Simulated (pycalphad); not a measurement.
**Effect of Li content in Al-Li**

Source of the numbers: pycalphad with the COST 507 light-alloy database (1999); pressure 1 atm. The data set is of 1999 and partly superseded. Amounts are mole fractions of atoms. Diffusion is slow at the low end, where real alloys seldom reach equilibrium.

```tsv
alloy	liquidus (K)	first solid	solidus (K)	phases at 400 K
Al-3.6Li (at.%)	934	fcc	933	fcc 0.94, ALLI 0.06
Al-10.8Li (at.%)	…	fcc	…	…
Al-14.4Li (at.%)	916	fcc	879	fcc 0.71, ALLI 0.29
Al-28.8Li (at.%)	893	ALLI	869	ALLI 0.60, fcc 0.40
Al-57.6Li (at.%)	964	ALLI	794	AL2LI3 0.72, ALLI 0.28
```

Question: Complete the blanks.

Answer: 
- Al-10.8Li (at.%), liquidus (K): 924
- Al-10.8Li (at.%), solidus (K): 906
- Al-10.8Li (at.%), phases at 400 K: fcc 0.79, ALLI 0.21

Database names, with the compositions (at.%) that they take in these runs: ALLI: Li 46-55 Al 45-54; AL2LI3: Li 60 Al 40.
